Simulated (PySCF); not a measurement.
Vertical excitations of a molecule C2H3BF2O from PySCF 2.14.0 with TDDFT-PBE/def2-SVPD, as energy in eV (oscillator strength): 6.16 (0.006), 6.71 (0.002), 7.18 (0.022), 7.34 (0.014), 7.75 (0.010), 7.86 (0.031), 7.89 (0.006), 8.01 (0.004), 8.36 (0.006), 8.45 (0.001). Lowest triplet (TDA): 5.44 eV. The structure is a stationary point at B3LYP-D3(BJ)/def2-SVP. One conformer was computed; it need not be the lowest.

Problem. Pick the molecule that these values belong to.
A) C=C(F)B(O)F
B) FB1OC[C@H]1F
C) O=CB(F)CF
D) O=CCB(F)F

Solution. B, FB1OC[C@H]1F
